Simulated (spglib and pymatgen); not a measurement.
```
CELL_PARAMETERS angstrom
     -2.59335     2.60808     3.48466
      2.59335    -2.60808     3.48466
      2.59335     2.60808    -3.48466
ATOMIC_POSITIONS crystal
  Ho 0.12064 0.87064 0.25000
  Ho 0.87936 0.12936 0.75000
  Fe 0.50000 0.50000 0.50000
  Fe 0.50000 0.00000 0.00000
  Co 0.50000 0.50000 0.00000
  Co 0.00000 0.50000 0.50000
```

**Question.** Give the reciprocal lattice vectors (with 2π) and the volume of the Brillouin zone.

**Answer.** rows in 1/Å:
```
0.0000  1.2046  0.9015
1.2114  0.0000  0.9015
1.2114  1.2046  0.0000
```

Zone volume 2.631 Å⁻³.

**Question.** Reduce the Γ-centred 12×12×12 Monkhorst–Pack mesh by symmetry and time reversal: how many points are left?

**Answer.** 280 of 1728.

Coordinates from mp-1223978 of the Materials Project (computed, not measured). (spglib and pymatgen; tolerance 0.01 Å.)
